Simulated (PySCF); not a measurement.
Precursor series Sc F-NH2. All species are isolated molecules in the gas phase. One relaxed conformer stands for each flexible species; it need not be the lowest.

The HOMO from two functionals at the same geometries (BP86-D3(BJ)/def2-SVP), both in PySCF: PBE-D3(BJ)/def2-TZVP and B3LYP-D3(BJ)/def2-TZVP. B3LYP has the VWN-RPA correlation part, as in Gaussian. 

```json
[
 {"species": "0 of 3 F replaced by NH2", "PBE-D3(BJ)/def2-TZVP (eV)": "-9.18"},
 {"species": "1 of 3 F replaced by NH2 ([Sc(F)2(NH2)])", "PBE-D3(BJ)/def2-TZVP (eV)": "-6.17"},
 {"species": "2 of 3 F replaced by NH2 ([Sc(F)(NH2)2])", "PBE-D3(BJ)/def2-TZVP (eV)": "-5.63"},
 {"species": "3 of 3 F replaced by NH2", "PBE-D3(BJ)/def2-TZVP (eV)": "-5.19"}
]
```

Problem. What does B3LYP-D3(BJ)/def2-TZVP give for each?

Solution. 
- 0 of 3 F replaced by NH2: -10.92
- 1 of 3 F replaced by NH2 ([Sc(F)2(NH2)]): -7.32
- 2 of 3 F replaced by NH2 ([Sc(F)(NH2)2]): -6.78
- 3 of 3 F replaced by NH2: -6.33
Over these rows, drawn at random from the members with no instability flagged (it was tested for open shells, ions and some series alone), PBE minus B3LYP-D3(BJ): mean +1.29 eV, from +1.14 eV to +1.74 eV.
